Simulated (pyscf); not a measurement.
Single points on ωB97X-D3(BJ)/def2-SVP structures (PySCF, gas phase). MP2 and CC: frozen core, UHF for open shells. ΔMP2 is the change of the MP2 total energy from the triple- to the quadruple-zeta basis.

Problem. Estimate by transition-state theory (the high-pressure limit) the rate constant of :HSi–SiH₃ [singlet] → H₂Si=SiH₂ (singlet surface; H–Si broken, H–Si formed) at 1200 K, with CCSD(T)/def2-TZVPP + ΔMP2(QZVPP) energies (ideal gas, 1 atm, RRHO with modes under 100 cm⁻¹ raised to 100, one conformer, R ln 2 for rigid chiral ones; no tunnelling).

Solution. The electronic barrier is 8.5 kcal/mol and the thermal terms add +2.9, so ΔG‡ = 11.4 kcal/mol. With k_BT/h = 2.50e+13 s⁻¹ and RT = 2.385 kcal/mol, k = 2.1e+11 s⁻¹; so small a molecule is far into fall-off at 1 atm, where the true rate is lower. Wigner's tunnelling factor for 602i cm⁻¹ would be 1.02. A shift of 1 kcal/mol in the barrier changes k by a factor 1.5. One saddle was located; it need not be the lowest between these sides. The CCSD(T) − MP2 part came from the unnamed code, without density fitting, on the same reference.
